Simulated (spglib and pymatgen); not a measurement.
Space group Fm-3m (No. 225); a = b = c = 9.4847 Å, α = β = γ = 90.00°

```tsv
atom	site	symmetry	x	y	z
Rb	8c	-43m	0.2500	0.2500	0.2500
Rb	4b	m-3m	0.5000	0.5000	0.5000
Er	4a	m-3m	0.0000	0.0000	0.0000
F	24e	4m.m	0.0000	0.0000	0.2245
```

Problem. Generate every atomic position in the conventional cell.

Solution. 40 atoms, in fractional coordinates:

```json
[
 {"atom": "Rb", "x": "0.2500", "y": "0.2500", "z": "0.2500"},
 {"atom": "Rb", "x": "0.2500", "y": "0.2500", "z": "0.7500"},
 {"atom": "Rb", "x": "0.2500", "y": "0.7500", "z": "0.2500"},
 {"atom": "Rb", "x": "0.2500", "y": "0.7500", "z": "0.7500"},
 {"atom": "Rb", "x": "0.7500", "y": "0.2500", "z": "0.2500"},
 {"atom": "Rb", "x": "0.7500", "y": "0.2500", "z": "0.7500"},
 {"atom": "Rb", "x": "0.7500", "y": "0.7500", "z": "0.2500"},
 {"atom": "Rb", "x": "0.7500", "y": "0.7500", "z": "0.7500"},
 {"atom": "Rb", "x": "0.0000", "y": "0.0000", "z": "0.5000"},
 {"atom": "Rb", "x": "0.0000", "y": "0.5000", "z": "0.0000"},
 {"atom": "Rb", "x": "0.5000", "y": "0.0000", "z": "0.0000"},
 {"atom": "Rb", "x": "0.5000", "y": "0.5000", "z": "0.5000"},
 {"atom": "Er", "x": "0.0000", "y": "0.0000", "z": "0.0000"},
 {"atom": "Er", "x": "0.0000", "y": "0.5000", "z": "0.5000"},
 {"atom": "Er", "x": "0.5000", "y": "0.0000", "z": "0.5000"},
 {"atom": "Er", "x": "0.5000", "y": "0.5000", "z": "0.0000"},
 {"atom": "F", "x": "0.0000", "y": "0.0000", "z": "0.2245"},
 {"atom": "F", "x": "0.0000", "y": "0.0000", "z": "0.7755"},
 {"atom": "F", "x": "0.0000", "y": "0.2245", "z": "0.0000"},
 {"atom": "F", "x": "0.0000", "y": "0.2755", "z": "0.5000"},
 {"atom": "F", "x": "0.0000", "y": "0.5000", "z": "0.2755"},
 {"atom": "F", "x": "0.0000", "y": "0.5000", "z": "0.7245"},
 {"atom": "F", "x": "0.0000", "y": "0.7245", "z": "0.5000"},
 {"atom": "F", "x": "0.0000", "y": "0.7755", "z": "0.0000"},
 {"atom": "F", "x": "0.2245", "y": "0.0000", "z": "0.0000"},
 {"atom": "F", "x": "0.2245", "y": "0.5000", "z": "0.5000"},
 {"atom": "F", "x": "0.2755", "y": "0.0000", "z": "0.5000"},
 {"atom": "F", "x": "0.2755", "y": "0.5000", "z": "0.0000"},
 {"atom": "F", "x": "0.5000", "y": "0.0000", "z": "0.2755"},
 {"atom": "F", "x": "0.5000", "y": "0.0000", "z": "0.7245"},
 {"atom": "F", "x": "0.5000", "y": "0.2245", "z": "0.5000"},
 {"atom": "F", "x": "0.5000", "y": "0.2755", "z": "0.0000"},
 {"atom": "F", "x": "0.5000", "y": "0.5000", "z": "0.2245"},
 {"atom": "F", "x": "0.5000", "y": "0.5000", "z": "0.7755"},
 {"atom": "F", "x": "0.5000", "y": "0.7245", "z": "0.0000"},
 {"atom": "F", "x": "0.5000", "y": "0.7755", "z": "0.5000"},
 {"atom": "F", "x": "0.7245", "y": "0.0000", "z": "0.5000"},
 {"atom": "F", "x": "0.7245", "y": "0.5000", "z": "0.0000"},
 {"atom": "F", "x": "0.7755", "y": "0.0000", "z": "0.0000"},
 {"atom": "F", "x": "0.7755", "y": "0.5000", "z": "0.5000"}
]
```

Structure: Materials Project mp-1206448, relaxed with DFT. By spglib and pymatgen, symprec 0.01 Å.
